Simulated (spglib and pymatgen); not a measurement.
## Nd$_{2}$GaNi$_{2}$: one structure

An unreduced description of a crystal follows.

```
Nd2GaNi2
1.0
    1.62073    -6.41319    -4.73995
    1.19714     3.78260    -9.27274
    4.63499     0.84712   -12.35945
Ga Nd Ni
2 4 4
Cartesian
  5.06726  -1.20499 -19.50538
  1.93940   1.57804 -10.95568
  2.82256  -0.10507  -8.38575
  1.31543  -3.73523  -4.57600
  2.98689  -3.30442 -12.80240
  4.49402   0.32573 -16.61215
  3.49013  -2.29004 -15.48935
  6.64432  -0.11989 -23.52124
  3.51646   2.66314 -14.97154
  4.99726   1.34012 -19.29910
```

Question: Reduce this cell to its standard setting and name the space group.

Answer: Orthorhombic, point group mmm, Pearson symbol oI10; the primitive cell holds 5 atoms. Sites, in one of the equivalent choices of origin:

Space group Immm (No. 71); a = 4.258 Å, b = 5.406 Å, c = 8.514 Å, α = 90.00°, β = 90.00°, γ = 90.00°

```json
[
 {"atom": "Nd", "site": "4j", "symmetry": "mm2", "x": "0.0000", "y": "0.5000", "z": "0.2004"},
 {"atom": "Ga", "site": "2a", "symmetry": "mmm", "x": "0.0000", "y": "0.0000", "z": "0.0000"},
 {"atom": "Ni", "site": "4h", "symmetry": "m2m", "x": "0.0000", "y": "0.2389", "z": "0.5000"}
]
```

Structure: Materials Project mp-1206785, relaxed with DFT. Analysis: spglib and pymatgen, 0.01 Å.
